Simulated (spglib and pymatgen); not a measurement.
Space group Pbam (No. 55); a = 5.870 Å, b = 11.345 Å, c = 3.394 Å, α = β = γ = 90.00°

| atom | site | symmetry | x | y | z |
|---|---|---|---|---|---|
| Lu | 4g | ..m | 0.1258 | 0.1508 | 0.0000 |
| Cr | 4g | ..m | 0.1236 | 0.4201 | 0.0000 |
| B | 4h | ..m | 0.2836 | 0.3152 | 0.5000 |
| B | 4h | ..m | 0.3650 | 0.4674 | 0.5000 |
| B | 4h | ..m | 0.3857 | 0.0472 | 0.5000 |
| B | 4h | ..m | 0.4761 | 0.1926 | 0.5000 |

**Question.** Compute the powder pattern for Cu Kα1 radiation (λ = 1.54056 Å).

**Answer.** Simulated powder pattern, Cu Kα1, λ = 1.54056 Å (kinematic, ideal powder, no thermal factors, no anomalous dispersion; the 30 strongest lines at most, above 1 %, up to 2θ = 90°):

| 2θ (°) | I/Imax (%) | hkl |
|---|---|---|
| 16.99 | 15 | (110) |
| 21.77 | 51 | (120) |
| 26.24 | 98 | (001) |
| 28.04 | 57 | (130) |
| 31.43 | 11 | (111) |
| 31.46 | 84 | (210) |
| 31.52 | 39 | (040) |
| 34.35 | 44 | (121) |
| 35.11 | 26 | (140) |
| 38.78 | 61 | (131) |
| 38.80 | 18 | (230) |
| 41.41 | 100 | (211) |
| 41.46 | 47 | (041) |
| 44.36 | 35 | (141) |
| 47.45 | 27 | (231) |
| 50.82 | 22 | (250) |
| 52.62 | 14 | (330) |
| 54.00 | 24 | (002) |
| 58.08 | 23 | (251) |
| 59.08 | 14 | (170) |
| 59.73 | 15 | (331) |
| 61.94 | 13 | (132) |
| 63.32 | 12 | (400) |
| 63.84 | 23 | (212) |
| 63.88 | 11 | (042) |
| 65.75 | 17 | (171) |
| 69.76 | 17 | (401) |
| 74.19 | 13 | (181) |
| 77.31 | 13 | (252) |
| 78.55 | 14 | (441) |

Structure: Materials Project mp-1190663, relaxed with DFT. Analysis: spglib and pymatgen, 0.01 Å.
